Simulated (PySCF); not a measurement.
Gas-phase reaction: 4 GeH3F → Ge2H6 + 3 H2 + 2 GeF2

Method: PySCF energies plus ideal-gas RRHO corrections (1 bar). † marks an energy on the PBE0/def2-TZVP geometry and frequencies; other levels use their own. All species are closed-shell singlets. B3LYP is the form with VWN-RPA correlation. Ge: all electrons, no relativistic terms.

B3LYP/def2-TZVP† gives ΔH°(298 K) = -9 kJ.

**Question.** What do PBE/def2-SVP, ωB97X-V/def2-TZVP†, PBE0/def2-TZVP give?

**Answer.** PBE/def2-SVP: 11 kJ; ωB97X-V/def2-TZVP†: 47 kJ; PBE0/def2-TZVP: 36 kJ. For scale, ΔH°(298 K) is -9 kJ at this level, 10 kJ at ωB97M-V/def2-TZVP†, and runs from -61 to 108 kJ over the 19 levels computed.
